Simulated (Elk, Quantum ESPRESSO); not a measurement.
A Quantum ESPRESSO input for a self-consistent single point of TiO (P1, 2 atoms in the cell) (DFT, LDA (PZ), plane waves, GBRV 1.5 ultrasoft (LDA) pseudopotentials):

```fortran
&CONTROL
 calculation = 'scf',
 prefix = 'tio',
 outdir = './tmp/',
 pseudo_dir = './',
 tprnfor = .true.,
 tstress = .true.,
/
&SYSTEM
 ibrav = 0,
 nat = 2,
 ntyp = 2,
 ecutwfc = 50,
 ecutrho = 400,
 occupations = 'smearing',
 smearing = 'fd',
 degauss = 0.0073499,
/
&ELECTRONS
 conv_thr = 1.0e-11,
 mixing_beta = 0.5,
/
ATOMIC_SPECIES
Ti    47.8670  ti_lda_v1.4.uspp.F.UPF
O     15.9990  o_lda_v1.2.uspp.F.UPF
ATOMIC_POSITIONS {crystal}
Ti    0.674490000    0.341846000   -0.007463000
O    -0.007823000   -0.008513000    0.507463000
K_POINTS {automatic}
11 11 10  0 0 0
CELL_PARAMETERS {angstrom}
   2.810160000     0.000000000     0.000000000
  -1.405080000     2.433670000     0.000000000
   0.000000000     0.000000000     2.823850000
```

Q: Translate this input to Elk.

A: One input that does it (others would too):

```
tasks
  0

xctype
  3

rgkmax
  8.0

gmaxvr
  16.0

nxlo
  2

lorbcnd
  .true.

lmaxi
  2

stype
  3

swidth
  0.00367493

avec
    5.3104328223   -0.0000000130    0.0000000000
   -2.6552163999    4.5989697357    0.0000000000
    0.0000000000    0.0000000000    5.3363031170

atoms
  2   : nspecies
  'Ti.in'   : spfname
  1   : natoms; atposl, bfcmt below
  0.6744900000  0.3418460000  -0.0074630000    0.0 0.0 0.0
  'O.in'   : spfname
  1   : natoms; atposl, bfcmt below
  -0.0078230000  -0.0085130000  0.5074630000    0.0 0.0 0.0

ngridk
  11 11 10
```

Basis, cutoffs, solver keys and any potentials are the target program's own. This input uses DFT, LDA (PW92), all-electron FP-LAPW, Elk's shipped species files, APW+lo basis with extra local orbitals. LDA parametrisations can differ slightly between programs.

The starting cell comes from a database of computed structures (which also holds hypothetical and non-ambient phases and stackings), without a prior relaxation at this level. Its atoms were displaced at random from the sites of space group no. 187.
